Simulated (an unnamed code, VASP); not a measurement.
# Cross-check of SiNi2 between VASP and the unnamed code, part 2 of 2

Wanted: the spread between two codes on one cell, functional and k mesh.

VASP 6.6.1 and the unnamed code.

So far. Step 2 (unnamed code: single point, LDA): The run ends at a pressure of -0.18 GPa.

## (3) VASP: single point, LDA

Level of this step: LDA, spin-polarised from a ferromagnetic start; plane waves and PAW (Si, Ni) (VASP).

The same cell, functional (in two slightly different forms), mesh and smearing now go to VASP, with its own data sets and cutoff.

Lines of VASP's logs that name or quote its potential files are left out.

INCAR

```
SYSTEM = SiNi2
PREC = Accurate
ENCUT = 450
EDIFF = 1E-06
NELM = 100
ISMEAR = -5
SIGMA = 0.1
LREAL = .FALSE.
ALGO = Normal
GGA = CA
NBANDS = 46
ISPIN = 2
MAGMOM = 0 0 1 1 1 1
LASPH = .TRUE.
LMAXMIX = 4
LORBIT = 11
LWAVE = .FALSE.
LCHARG = .FALSE.
KPAR = 2
NEDOS = 2001
```

POSCAR

```
SiNi2
1.0
    3.8355471071      0.0000000000      0.0000000000
   -1.9177735486      3.3216812337      0.0000000000
    0.0000000000      0.0000000000      4.8656643640
Si Ni
2 4
Direct
    0.3333333330      0.6666666670      0.7500000000
    0.6666666670      0.3333333330      0.2500000000
    0.0000000000      0.0000000000      0.0000000000
    0.0000000000      0.0000000000      0.5000000000
    0.3333333330      0.6666666670      0.2500000000
    0.6666666670      0.3333333330      0.7500000000
```

KPOINTS

```
Automatic mesh
0
Gamma
14 14 10
0 0 0
```

The projector-augmented-wave data sets are Si and Ni (LDA family, release 64).

Started as:

```
$ mpirun -np 2 vasp_std
```

Numbers of over 12 decimals in the logs are rounded to 6 here.

The program printed:

```text
[banner, memory and clock lines left out]
running    2 mpi-ranks, on    1 nodes
 distrk:  each k-point on    1 cores,    2 groups
 distr:  one band on    1 cores,    1 groups

 POSCAR found type information on POSCAR SiNi
 POSCAR found :  2 types and       6 ions
 LDA part: xc-table for (Slater(with rela. corr.)+CA(PZ))
 , standard interpolation
 POSCAR, INCAR and KPOINTS ok, starting setup
 FFT: planning ... GRIDC
 FFT: planning ... GRID_SOFT
 FFT: planning ... GRID
 WAVECAR not read
 entering main loop
       N       E                     dE             d eps       ncg     rms          rms(c)
DAV:   1     0.321888550135E+03    0.32189E+03   -0.17113E+04 27214   0.123E+03
DAV:   2    -0.123448190357E+02   -0.33423E+03   -0.30212E+03 26516   0.286E+02
DAV:   3    -0.457781232383E+02   -0.33433E+02   -0.30352E+02 29026   0.997E+01
DAV:   4    -0.467128590880E+02   -0.93474E+00   -0.92944E+00 30678   0.174E+01
DAV:   5    -0.467384072211E+02   -0.25548E-01   -0.25530E-01 33524   0.239E+00    0.262E+01
DAV:   6    -0.482074848011E+02   -0.14691E+01   -0.31003E+01 31540   0.914E+01    0.235E+01
DAV:   7    -0.422775283212E+02    0.59300E+01   -0.12950E+01 32690   0.770E+01    0.941E+00
DAV:   8    -0.426779269319E+02   -0.40040E+00   -0.45598E+00 32620   0.518E+01    0.100E+01
DAV:   9    -0.418862126402E+02    0.79171E+00   -0.10625E+00 36242   0.300E+01    0.188E+00
DAV:  10    -0.418816650960E+02    0.45475E-02   -0.29444E-01 32634   0.440E+00    0.738E-01
DAV:  11    -0.418816440709E+02    0.21025E-04   -0.21349E-02 30532   0.131E+00    0.501E-01
DAV:  12    -0.418811638882E+02    0.48018E-03   -0.85921E-04 33802   0.250E-01    0.292E-01
DAV:  13    -0.418811129935E+02    0.50895E-04   -0.13565E-04 37794   0.124E-01    0.762E-02
DAV:  14    -0.418810754522E+02    0.37541E-04   -0.61384E-05 33058   0.134E-01    0.290E-02
DAV:  15    -0.418810753265E+02    0.12573E-06   -0.74398E-06 30592   0.202E-02
   1 F= -.41881075E+02 E0= -.41881075E+02  d E =0.000000E+00  mag=    -0.0002
|                                                                             |
|           W    W    AA    RRRRR   N    N  II  N    N   GGGG   !!!           |
|           W    W   A  A   R    R  NN   N  II  NN   N  G    G  !!!           |
|           W    W  A    A  R    R  N N  N  II  N N  N  G       !!!           |
|           W WW W  AAAAAA  RRRRR   N  N N  II  N  N N  G  GGG   !            |
|           WW  WW  A    A  R   R   N   NN  II  N   NN  G    G                |
|           W    W  A    A  R    R  N    N  II  N    N   GGGG   !!!           |
|                                                                             |
|     Tetrahedron method does not include variations of the Fermi             |
|     occupations, so forces and stress will be inaccurate. We suggest        |
|     using a different smearing scheme ISMEAR = 1 or 2 for metals in         |
|     relaxations.                                                            |
|                                                                             |
```

Parts of OUTCAR (step 3):

```text
ion  position               nearest neighbor table
   1  0.333  0.667  0.750-   6 2.21   6 2.21   6 2.21   5 2.43   5 2.43   3 2.53   4 2.53   4 2.53
                             3 2.53   4 2.53   3 2.53
   2  0.667  0.333  0.250-   5 2.21   5 2.21   5 2.21   6 2.43   6 2.43   3 2.53   4 2.53   3 2.53
                             4 2.53   3 2.53   4 2.53
   3  0.000  0.000  0.000-   4 2.43   4 2.43   1 2.53   5 2.53   6 2.53   2 2.53   1 2.53   5 2.53
                             2 2.53   6 2.53   2 2.53   6 2.53   1 2.53   5 2.53
   4  0.000  0.000  0.500-   3 2.43   3 2.43   1 2.53   5 2.53   6 2.53   2 2.53   1 2.53   5 2.53
                             2 2.53   6 2.53   2 2.53   6 2.53   1 2.53   5 2.53
   5  0.333  0.667  0.250-   2 2.21   2 2.21   2 2.21   1 2.43   1 2.43   3 2.53   4 2.53   4 2.53
                             3 2.53   4 2.53   3 2.53
   6  0.667  0.333  0.750-   1 2.21   1 2.21   1 2.21   2 2.43   2 2.43   3 2.53   4 2.53   3 2.53
                             4 2.53   3 2.53   4 2.53

  LATTYP: Found a hexagonal cell.
 ALAT       =     3.8355471071
 C/A-ratio  =     1.2685711394

 Subroutine GETGRP returns: Found 24 space group operations
 (whereof 12 operations were pure point group operations)

The static configuration has the point symmetry D_3d.
 The point group associated with its full space group is D_6h.

 Found    144 irreducible k-points:

   k-points           NKPTS =    144   k-points in BZ     NKDIM =    144   number of bands    NBANDS=     46

   dimension x,y,z NGX =    28 NGY =   28 NGZ =   36
   dimension x,y,z NGXF=    56 NGYF=   56 NGZF=   72

   ENCUT  =  450.0 eV  33.07 Ry    5.75 a.u.   6.63  6.63  8.42*2*pi/ulx,y,z

   NELECT =      48.0000    total number of electrons

 k-points in reciprocal lattice and weights: Automatic mesh
   0.00000000  0.00000000  0.00000000       0.001
   0.07142857  0.00000000  0.00000000       0.003
   0.14285714  0.00000000  0.00000000       0.003
   0.21428571 -0.00000000  0.00000000       0.003
   0.28571429 -0.00000000  0.00000000       0.003
   0.35714286  0.00000000  0.00000000       0.003
   0.42857143 -0.00000000  0.00000000       0.003
   0.50000000 -0.00000000  0.00000000       0.002
   0.07142857  0.07142857  0.00000000       0.003
[...]
0.28571429  0.28571429  0.50000000       0.003
   0.35714286  0.28571429  0.50000000       0.003

 average (electrostatic) potential at core
       1 -79.5104       2 -79.5104       3 -79.5638       4 -79.5638       5 -79.8335
       6 -79.8335

 E-fermi :  11.7860

 spin component 1
 k-point     1 :       0.0000    0.0000    0.0000
  band No.  band energies     occupation
    ...
     18      10.3262      1.00000
     19      10.3262      1.00000
     20      10.4387      1.00000
     21      11.1034      1.00000
     22      11.1034      1.00000
     23      11.9370      0.00000
     24      14.5996      0.00000
     25      14.5996      0.00000
     26      14.6399      0.00000
     27      14.7617      0.00000
    ...

 k-point     2 :       0.0714    0.0000    0.0000
  band No.  band energies     occupation
    ...
     18      10.3194      1.00000
     19      10.3268      1.00000
     20      10.4772      1.00000
     21      11.0751      1.00000
     22      11.0943      1.00000
     23      11.9119      0.00000
     24      13.5219      0.00000
     25      13.7416      0.00000
     26      14.6303      0.00000
     27      15.1211      0.00000
    ...

 k-point     3 :       0.1429    0.0000    0.0000
  band No.  band energies     occupation
    ...
     18      10.2955      1.00000
     19      10.3221      1.00000
     20      10.5220      1.00000
     21      10.9975      1.00000
     22      11.0723      1.00000
     23      11.8428      0.09810
     24      12.4530     -0.00856
     25      12.8708      0.00000
     26      14.6003      0.00000
     27      15.0052      0.00000
    ...

 k-point     4 :       0.2143   -0.0000    0.0000
  band No.  band energies     occupation
    ...
     20      10.5183      1.00000
     21      10.8994      1.00000
     22      11.0499      1.00000
     23      11.5686      1.06858
     24      11.7393      0.57317
     25      12.0778     -0.06195
     26      14.4147      0.00000
     27      14.7534      0.00000
     28      15.1586      0.00000
     29      15.8688      0.00000
    ...

 k-point     5 :       0.2857   -0.0000    0.0000
  band No.  band energies     occupation
    ...
     21      10.8228      1.00000
     22      10.9443      1.00000
     23      11.0376      1.00000
     24      11.3766      1.01080
     25      11.6022      0.97381
     26      13.9772      0.00000
     27      14.3933      0.00000
     28      14.9752      0.00000
     29      15.7966      0.00000
     30      18.0957      0.00000
    ...

 k-point     6 :       0.3571    0.0000    0.0000
  band No.  band energies     occupation
    ...
     21      10.6333      1.00000
     22      10.7790      1.00000
     23      10.7880      1.00000
     24      11.0363      1.00000
     25      11.4326      1.00000
     26      13.5130      0.00000
     27      14.0414      0.00000
     28      14.9206      0.00000
     29      15.7362      0.00000
     30      18.0745      0.00000
    ...

  Total       -0.0967679     -0.0967679      0.0234577     -0.0000000      0.0000000      0.0000000
  in kB       -2.5010033     -2.5010033      0.6062730     -0.0000000      0.0000000      0.0000000
  external PRESSURE =      -1.4652446 kB  Pullay stress =       0.0000000 kB

  energy-cutoff  :      450.00
  volume of cell :       61.99
      direct lattice vectors                 reciprocal lattice vectors
     3.835547107  0.000000000  0.000000000     0.260718998  0.150526183  0.000000000
    -1.917773549  3.321681234  0.000000000     0.000000000  0.301052368  0.000000000
     0.000000000  0.000000000  4.865664364     0.000000000  0.000000000  0.205521780

 POSITION                                       TOTAL-FORCE (eV/Angst)
 -----------------------------------------------------------------------------------
      0.00000      2.21445      3.64925        -0.000000     -0.000000      0.000000
      1.91777      1.10723      1.21642         0.000000      0.000000      0.000000
      0.00000      0.00000      0.00000         0.000000     -0.000000      0.000000
      0.00000      0.00000      2.43283         0.000000     -0.000000      0.000000
      0.00000      2.21445      1.21642         0.000000     -0.000000      0.000000
      1.91777      1.10723      3.64925        -0.000000     -0.000000      0.000000
 -----------------------------------------------------------------------------------
    total drift:                                0.000000     -0.000000      0.000000

  FREE ENERGIE OF THE ION-ELECTRON SYSTEM (eV)
  ---------------------------------------------------
  free  energy   TOTEN  =       -41.8810753265 eV

  energy  without entropy=      -41.8810753265  energy(sigma->0) =      -41.88107533

 total charge
# of ion       s       p       d       tot
------------------------------------------
    1        0.729   0.906   0.000   1.635
    2        0.729   0.906   0.000   1.635
    3        0.458   0.595   8.478   9.530
    4        0.458   0.595   8.478   9.530
    5        0.540   0.670   8.570   9.779
    6        0.540   0.670   8.570   9.779
--------------------------------------------------
tot          3.452   4.341  34.095  41.888

 magnetization (x)
# of ion       s       p       d       tot
------------------------------------------
    1        0.000   0.000   0.000   0.000
    2        0.000   0.000   0.000   0.000
    3       -0.000   0.000   0.000   0.000
    4       -0.000   0.000   0.000   0.000
    5       -0.000   0.000  -0.000  -0.000
    6       -0.000   0.000  -0.000  -0.000
--------------------------------------------------
tot          0.000   0.000   0.000   0.000

[... 6 further parts left out ...]
```

The moments of VASP's start collapse, so its state is non-magnetic. With tetrahedra the forces and stress of a metal are not exact derivatives of the energy.

## (4) Differences

Known differences besides the potentials themselves: the two LDA forms differ slightly; the data sets hold 80 valence electrons in the unnamed code (default PAW (the set named soft_2) files) and 48 in VASP; the cutoff is 420 eV in the unnamed code and 450 eV in VASP; VASP's log shows a relativistic correction to its local exchange, the unnamed code's none. Total energies have different zeros and are not compared.

The two programs side by side:

```csv
quantity,unnamed code,VASP,difference
pressure (GPa),-0.18,-0.15,-0.04
pressure without the unnamed code's Pulay correction (GPa),-0.30,-0.15,-0.15
```

The unnamed code's pressure holds a Pulay correction of 0.11 GPa; VASP's holds none.

## (5) Outcome

```
difference in pressure (single point, LDA) : -0.038 GPa
```

In words: The difference in pressure is -0.038 GPa (single point, LDA), within the 1 GPa picked in this series as the mark of a large difference. 1 further run of this series is not shown here. How closely two codes agree says nothing of how well the functional describes the real material.

[Lines on the potential files, build, host, timing and source positions are cut from VASP's logs without a mark.]

[Logs are printed without paths, hosts, clocks, repeated set-up lines and the standing remarks that a program may print on its own settings, such as how far it seeks lower states.]

[Hosts, paths, dates, database ids (printed as entryN), source tags and the programs' standing remarks are cut or masked in the printed files.]
